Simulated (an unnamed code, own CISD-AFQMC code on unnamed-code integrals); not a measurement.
H3NSi, SMILES `N[SiH]` (excited triplet) (charge 0, multiplicity 3). This triplet is an excited state, 1.81 eV above the relaxed singlet at the level composite: frozen-core CCSD(T) with HF/cc-pVQZ and the correlation energy extrapolated as X^-3 from cc-pVTZ and cc-pVQZ, plus CCSDT(Q) minus CCSD(T) in cc-pVDZ // PBE0-D3(BJ)/def2-TZVP (unnamed code).

Z-matrix (Å, degrees):
```
N
H 1 1.0079
H 1 1.0079 2 111.58
Si 1 1.7185 2 121.29 3 153.39
H 4 1.4994 1 116.33 2 104.59
```
Charge 0, spin multiplicity 3.

Frozen-core energies in cc-pVDZ from the unnamed code at a geometry from PBE0-D3(BJ)/def2-TZVP; the HF reference has <S^2> = 2.01 and the T1 diagnostic is 0.021.

| level | energy (Ha) |
|---|---|
| HF | -345.06866 |
| MP2 | -345.30941 |
| CCSD | -345.33583 |
| CCSD(T) | -345.34277 |

Task: Estimate the energies of CCSDT, phaseless AFQMC, CISD trial (own CISD-AFQMC code on the unnamed code integrals; ±0.35 mHa) and CCSDT(Q), and give each level's difference from CCSDT(Q).

Result: 
```
level                                                                             energy (Ha)  difference from CCSDT(Q) (mHa)
--------------------------------------------------------------------------------  -----------  ------------------------------
MP2                                                                                -345.30941                           34.76
CCSD                                                                               -345.33583                            8.34
CCSD(T)                                                                            -345.34277                            1.40
CCSDT                                                                              -345.34357                            0.60
phaseless AFQMC, CISD trial (own CISD-AFQMC code on the unnamed code integrals; ±0.35 mHa)   -345.34452                           -0.35
CCSDT(Q)                                                                           -345.34417                            0.00
```
